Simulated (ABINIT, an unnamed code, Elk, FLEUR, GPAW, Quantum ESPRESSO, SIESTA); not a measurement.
# Code comparison for NaI (P1, 2 atoms in the cell)

Self-consistent single point.

```xyz
2
Lattice="0.0000 3.2187 3.2187 3.2187 0.0000 3.2187 3.2187 3.2187 0.0000" Properties=species:S:1:pos:R:3 pbc="T T T"
Na    -0.0192    -0.0031     0.0083
I      3.2379     3.2218     3.2103
```

Shared settings, as the unnamed code writes them: kpoints.mp_grid.grid = 4 4 4; scf.occupations.method = fermi_dirac; scf.occupations.width = 0.02 eV. Potentials and cutoffs stand in the table.

```tsv
code	model	pressure (GPa)	largest force (eV/Å)	gap on the mesh (eV)	cutoff
unnamed code	PBE, default PAW files	0.77	0.041	3.687	420 eV
ABINIT	PBE, norm-conserving pseudopotentials (PseudoDojo nc-sr-05 PBE standard)	0.77	0.047	3.679	44 Ha
GPAW	PBE, GPAW PAW datasets PBE (gpaw-data 1.0.1)	0.80	0.040	3.701	850 eV
FLEUR	PBE, all-electron FLAPW (FLEUR), scalar-relativistic valence	–	0.043	3.684	Kmax 4 1/bohr
SIESTA	GGA PBE, numerical atomic orbitals DZP, PseudoDojo PBE standard norm-conserving potentials (rewritten from UPF to PSML)	0.96	–	3.817	grid 300 Ry
Quantum ESPRESSO	PBE, SSSP 1.1.2 efficiency (PBE) pseudopotentials	0.82	0.042	3.682	40 Ry
Elk	PBE, all-electron FP-LAPW, Elk's shipped species files, default APW+lo basis	–	–	3.681	rgkmax 7
```

A dash marks a value that a program does not give, or that is left out as unsure.

Gaps are read on the mesh.

On the unnamed code's run: spin-orbit coupling is off.

The spread over the programs that give each value: pressure within 0.19 GPa; largest force within 0.007 eV/Å; gap on the mesh within 0.138 eV.

SIESTA uses small atom-centred bases, whose incompleteness enters pressures, forces and empty levels differently from a plane-wave cutoff. FLEUR and Elk treat all electrons, but the usual bases taken here (sphere radii, linearisation, local orbitals, empty states) were not tested for convergence, so the values are no reference for the others. The unnamed code's pressure is given at a fixed set of plane waves, as the other plane-wave codes print theirs. In the gap, SIESTA (by 0.133) lies more than 0.12 eV from the median of the plane-wave programs.

On the base mesh (5 5 5) the same programs gave: the unnamed code pressure 0.72 GPa, gap on the mesh 3.689 eV; Quantum ESPRESSO pressure 0.77 GPa, gap on the mesh 3.683 eV; ABINIT pressure 0.72 GPa, gap on the mesh 3.680 eV; GPAW pressure 0.75 GPa, gap on the mesh 3.703 eV; Elk gap on the mesh 3.683 eV; FLEUR gap on the mesh 3.685 eV; SIESTA pressure 0.91 GPa, gap on the mesh 3.820 eV.

The starting cell comes from a database of computed structures (which also holds hypothetical and non-ambient phases and stackings), without a prior relaxation at this level. Its atoms were displaced at random from the sites of space group no. 225.

Left out of this page: CP2K (unsound by tests on forces, stress, charge or solver warnings).

Keys are those of the unnamed code.
